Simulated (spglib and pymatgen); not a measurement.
## Y$_{2}$(InPb)$_{3}$ in Pmmm

Space group Pmmm (No. 47); a = 4.802 Å, b = 4.813 Å, c = 9.513 Å, α = 90.00°, β = 90.00°, γ = 90.00°

```
atom  site  symmetry       x       y       z
----  ----  --------  ------  ------  ------
Y       2q       mm2  0.0000  0.0000  0.2493
In      2t       mm2  0.5000  0.5000  0.2526
In      1g       mmm  0.0000  0.5000  0.5000
Pb      1e       mmm  0.0000  0.5000  0.0000
Pb      1d       mmm  0.5000  0.0000  0.5000
Pb      1b       mmm  0.5000  0.0000  0.0000
```

How many optical modes are there at Γ, of which symmetry, and which show in IR and Raman spectra?

Point group mmm, 8 atoms in the primitive cell, 24 modes. Γ = 2Ag + 2B2g + 2B3g + 6B1u + 6B2u + 6B3u. Acoustic: B1u + B2u + B3u. IR active: 5B1u + 5B2u + 5B3u. Raman active: 2Ag + 2B2g + 2B3g. Silent: none. (Labels as in phonopy's character tables, standard setting.)

The structure is the DFT-relaxed one (GGA, GGA+U or r2SCAN) of Materials Project entry mp-1216252. By spglib and pymatgen, symprec 0.01 Å.
